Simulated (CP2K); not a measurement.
# Convergence study of the k-point mesh for Si (R-3m, 2 atoms in the cell)

```xyz
2
Lattice="3.8288 0.0000 0.0000 1.9144 3.3158 0.0000 1.9144 1.1053 3.1262" Properties=species:S:1:pos:R:3 pbc="T T T"
Si     0.0408     0.0236     0.0167
Si     1.9144     1.1053     0.7815
```

Computed with CP2K with PBEsol, GPW, DZVP-MOLOPT-SR-GTH basis, GTH-PBE potentials (GTH_POTENTIALS).

Base settings: CUTOFF = 400 Ry; REL_CUTOFF = 50 Ry; SMEAR/METHOD = FERMI_DIRAC; ELECTRONIC_TEMPERATURE = 116.05 K; KPOINTS/SCHEME = MONKHORST-PACK 4 4 4; GAMMA_CENTERED = T; XC_FUNCTIONAL = PBE:PBESOL; Si/BASIS_SET = DZVP-MOLOPT-SR-GTH; Si/POTENTIAL = GTH-PBE-q4; METHOD = GPW.

Moved along: GAMMA_CENTERED.

The second cell is the first with its lattice scaled by 0.98.

Only quantities that move along the ladder and can be compared are tabulated.

The starting cell has typed, rounded lattice constants, without a prior relaxation at this level. Its lattice was rescaled by up to half a per cent. One atom was moved a little off its site on purpose. Values carry the incompleteness of an atom-centred basis. The potentials were made for another functional than the one used.

```csv
KPOINTS/SCHEME,free energy less the last step's (meV/atom),energy of the compressed cell less the first (meV/atom),pressure (GPa),largest difference of a force vector from the last step's (eV/Å),gap on the mesh (eV)
MONKHORST-PACK 2 2 2,1335.73,104.21,10.31,0.215,0.231
MONKHORST-PACK 3 3 3,327.36,56.07,4.19,0.068,0.440
MONKHORST-PACK 4 4 4,100.93,44.70,2.77,0.026,0.374
MONKHORST-PACK 5 5 5,35.06,41.03,2.32,0.011,0.327
MONKHORST-PACK 6 6 6,13.19,39.73,2.16,0.005,0.394
MONKHORST-PACK 7 7 7,5.26,39.24,2.11,0.002,0.322
MONKHORST-PACK 8 8 8,2.20,39.06,2.09,0.001,0.376
MONKHORST-PACK 9 9 9,0.95,38.99,2.08,0.001,0.331
MONKHORST-PACK 10 10 10,0.42,38.96,2.08,0.000,0.337
MONKHORST-PACK 11 11 11,0.19,38.95,2.08,0.000,0.341
MONKHORST-PACK 12 12 12,0.09,38.94,2.08,0.000,0.326
MONKHORST-PACK 14 14 14,0.02,38.94,2.08,0.000,0.324
MONKHORST-PACK 15 15 15,0.01,38.94,2.08,0.000,0.338
MONKHORST-PACK 17 17 17,0.00,38.94,2.08,0.000,0.328
MONKHORST-PACK 18 18 18,0.00,38.94,2.08,0.000,0.331
MONKHORST-PACK 20 20 20,0.00,38.94,2.08,0.000,0.336
```

Coarsest KPOINTS/SCHEME that holds the pressure within 0.1 GPa of the last step, with all finer ones: MONKHORST-PACK 6 6 6; the step before is off by 0.24 GPa.

Coarsest KPOINTS/SCHEME that holds the free energy within 0.5 meV/atom of the last step, with all finer ones: MONKHORST-PACK 10 10 10; the step before is off by 0.95 meV/atom.

The energy difference between the two cells stays within 1 meV/atom of the last step's from MONKHORST-PACK 6 6 6 on, the total only from MONKHORST-PACK 9 9 9 on: much of the error is common to both cells and cancels.

The gap on the mesh jumps up and down from mesh to mesh; it is no smooth measure of convergence.
